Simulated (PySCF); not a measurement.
Gas-phase reaction: 3 I₂ + 3 C₄H₈ (isobutene) = 6 CH₃I + C₆H₆

Method: PySCF energies plus ideal-gas RRHO corrections (1 bar). † marks an energy on the PBE0/def2-TZVP geometry and frequencies; other levels use their own. All species are closed-shell singlets. I: scalar-relativistic def2 core potential, no spin-orbit coupling.

M06-2X/def2-TZVP† gives ΔH°(298 K) = 24 kJ.

What do PBE/def2-TZVP†, ωB97X-V/def2-TZVP†, PBE/def2-SVP give?

PBE/def2-TZVP†: 12 kJ; ωB97X-V/def2-TZVP†: 17 kJ; PBE/def2-SVP: 22 kJ. For scale, ΔH°(298 K) is 24 kJ at this level, 20 kJ at ωB97M-V/def2-TZVP†, and runs from -56 to 187 kJ over the 16 levels computed.
